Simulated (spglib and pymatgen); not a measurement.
Consider the following.

```cif
data_F16Gd4K4
_chemical_formula_sum 'K4 Gd4 F16'
_space_group_name_H-M_alt 'P 1'
_space_group_IT_number 1
_cell_length_a 6.13430
_cell_length_b 3.64344
_cell_length_c 15.38149
_cell_angle_alpha 90.000
_cell_angle_beta 90.000
_cell_angle_gamma 90.000
loop_
_space_group_symop_operation_xyz
  'x, y, z'
loop_
_atom_site_label
_atom_site_type_symbol
_atom_site_fract_x
_atom_site_fract_y
_atom_site_fract_z
_atom_site_occupancy
K1 K 0.72414 0.25000 0.70181 1
K2 K 0.27586 0.75000 0.29819 1
K3 K 0.77586 0.75000 0.20181 1
K4 K 0.22414 0.25000 0.79819 1
Gd1 Gd 0.25109 0.25000 0.05988 1
Gd2 Gd 0.74891 0.75000 0.94012 1
Gd3 Gd 0.24891 0.75000 0.55988 1
Gd4 Gd 0.75109 0.25000 0.44012 1
F1 F 0.60594 0.25000 0.86698 1
F2 F 0.39406 0.75000 0.13302 1
F3 F 0.89406 0.75000 0.36698 1
F4 F 0.10594 0.25000 0.63302 1
F5 F 0.63559 0.25000 0.03684 1
F6 F 0.36441 0.75000 0.96316 1
F7 F 0.86441 0.75000 0.53684 1
F8 F 0.13559 0.25000 0.46316 1
F9 F 0.50432 0.25000 0.55777 1
F10 F 0.49568 0.75000 0.44223 1
F11 F 0.99568 0.75000 0.05777 1
F12 F 0.00432 0.25000 0.94223 1
F13 F 0.59076 0.25000 0.30883 1
F14 F 0.40924 0.75000 0.69117 1
F15 F 0.90924 0.75000 0.80883 1
F16 F 0.09076 0.25000 0.19117 1
```

Q: Find the space group, the conventional cell and the occupied Wyckoff positions.

A: Orthorhombic, point group mmm, Pearson symbol oP24; the primitive cell holds 24 atoms. Sites, in one of the equivalent choices of origin:

Space group Pnma (No. 62); a = 6.134 Å, b = 3.643 Å, c = 15.381 Å, α = β = γ = 90.00°

```csv
atom,site,symmetry,x,y,z
K,4c,.m.,0.2241,0.2500,0.7982
Gd,4c,.m.,0.2511,0.2500,0.0599
F,4c,.m.,0.1059,0.2500,0.6330
F,4c,.m.,0.1356,0.2500,0.4632
F,4c,.m.,0.0043,0.2500,0.9422
F,4c,.m.,0.0908,0.2500,0.1912
```

Structure: Materials Project mp-1211415, relaxed with DFT. Worked out with spglib and pymatgen to 0.01 Å.
